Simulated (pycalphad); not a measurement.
# Effect of Cr content in Al-Mg-Cr

Source of the numbers: pycalphad with the COST 507 light-alloy database (1999); pressure 1 atm. These are 1990s assessments: newer ones move some temperatures and phases. Not assessed as a whole: an extrapolation from subsystems, which can miss ternary compounds. Amounts are mole fractions of atoms.

Problem. One of these alloys has its liquidus at 1103 K, its solidus at 893 K, and holds fcc 0.88, AL13CR2 0.12 at 690 K. Which?
(A) Al-2.46Mg-4.4Cr (at.%)
(B) Al-2.46Mg-2.2Cr (at.%)
(C) Al-2.46Mg-1.1Cr (at.%)
(D) Al-2.46Mg-3.3Cr (at.%)
(E) Al-2.46Mg-1.65Cr (at.%)

Solution. E, Al-2.46Mg-1.65Cr (at.%). The others: Al-2.46Mg-1.1Cr (at.%), liquidus 1072, solidus 895; Al-2.46Mg-2.2Cr (at.%), liquidus 1126, solidus 891; Al-2.46Mg-3.3Cr (at.%), liquidus 1161, solidus 887; Al-2.46Mg-4.4Cr (at.%), liquidus 1186, solidus 880

Database names, with the compositions (at.%) that they take in these runs: AL13CR2: Al 87 Cr 13.
